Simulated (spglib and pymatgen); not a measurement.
An unreduced description of a crystal follows.

```cif
data_ClK3O
_chemical_formula_sum 'Cl1 K3 O1'
_space_group_name_H-M_alt 'P 1'
_space_group_IT_number 1
_cell_length_a 7.27151
_cell_length_b 7.26956
_cell_length_c 5.14669
_cell_angle_alpha 89.677
_cell_angle_beta 135.055
_cell_angle_gamma 120.209
loop_
_space_group_symop_operation_xyz
  'x, y, z'
loop_
_atom_site_label
_atom_site_type_symbol
_atom_site_fract_x
_atom_site_fract_y
_atom_site_fract_z
_atom_site_occupancy
Cl1 Cl 0.56462 0.04859 0.76838 1
K1 K 0.60715 0.59112 0.81230 1
K2 K 0.06922 0.55319 0.80559 1
K3 K 0.08225 0.06622 0.75856 1
O1 O 0.58027 0.56424 0.28553 1
```

Task: Find the space group, the conventional cell and the occupied Wyckoff positions.

Result: Monoclinic, point group m, Pearson symbol mP5; the primitive cell holds 5 atoms. Sites, in one of the equivalent choices of origin:

Space group Pm (No. 6); a = 5.1439 Å, b = 5.1368 Å, c = 5.1467 Å, α = γ = 90.00°, β = 90.46°

```tsv
atom	site	symmetry	x	y	z
K	1a	m	0.0409	0.0000	0.5002
K	1b	m	0.0030	0.5000	0.9690
K	1a	m	0.5160	0.0000	0.0291
Cl	1b	m	0.4984	0.5000	0.5016
O	1a	m	0.0140	0.0000	0.0001
```

The structure is the DFT-relaxed one (GGA, GGA+U or r2SCAN) of Materials Project entry mp-1223812. Worked out with spglib and pymatgen to 0.01 Å.
